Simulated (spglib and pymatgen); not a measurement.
Space group I4/mcm (No. 140); a = b = 6.229 Å, c = 8.965 Å, α = β = γ = 90.00°

```tsv
atom	site	symmetry	x	y	z
Ba	4b	-42m	0.0000	0.5000	0.2500
Tb	4c	4/m..	0.0000	0.0000	0.0000
O	8h	m.2m	0.3087	0.1913	0.0000
O	4a	422	0.0000	0.0000	0.2500
```

The cell is strained by -2 % along [001]; perpendicular directions and fractional coordinates are kept.

**Question.** Which space group has the crystal after this change?

**Answer.** Tetragonal, point group 4/mmm (order 16, from 16), Pearson symbol tI20. Sites in one of the equivalent settings:

Space group I4/mcm (No. 140); a = b = 6.229 Å, c = 8.785 Å, α = β = γ = 90.00°

| atom | site | symmetry | x | y | z |
|---|---|---|---|---|---|
| Ba | 4b | -42m | 0.0000 | 0.5000 | 0.2500 |
| Tb | 4c | 4/m.. | 0.0000 | 0.0000 | 0.0000 |
| O | 8h | m.2m | 0.3087 | 0.1913 | 0.0000 |
| O | 4a | 422 | 0.0000 | 0.0000 | 0.2500 |

The structure is the DFT-relaxed one (GGA, GGA+U or r2SCAN) of Materials Project entry mp-2939. Worked out with spglib and pymatgen to 0.01 Å.
